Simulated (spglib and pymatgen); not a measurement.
Space group P-6m2 (No. 187); a = b = 2.734 Å, c = 2.641 Å, α = β = 90.00°, γ = 120.00°

```csv
atom,site,symmetry,x,y,z
V,1e,-6m2,0.6667,0.3333,0.0000
N,1d,-6m2,0.3333,0.6667,0.5000
```

In a 2×2×2 supercell of the conventional cell, repeated periodically, the N atom at (0.3333, 0.6667, 0.5000) of the first cell is replaced by Sc; no atom relaxes.

Which space group has the crystal after this change?

Hexagonal, point group -6m2 (order 12, from 12), Pearson symbol hP16. Sites in one of the equivalent settings:

Space group P-6m2 (No. 187); a = b = 5.468 Å, c = 5.283 Å, α = β = 90.00°, γ = 120.00°

| atom | site | symmetry | x | y | z |
|---|---|---|---|---|---|
| V | 6n | .m. | 0.1667 | 0.3333 | 0.2500 |
| V | 2i | 3m. | 0.6667 | 0.3333 | 0.2500 |
| Sc | 1a | -6m2 | 0.0000 | 0.0000 | 0.0000 |
| N | 1b | -6m2 | 0.0000 | 0.0000 | 0.5000 |
| N | 3j | mm2 | 0.0000 | 0.5000 | 0.0000 |
| N | 3k | mm2 | 0.5000 | 0.5000 | 0.5000 |

Coordinates from mp-1018027 of the Materials Project (computed, not measured). Worked out with spglib and pymatgen to 0.01 Å.
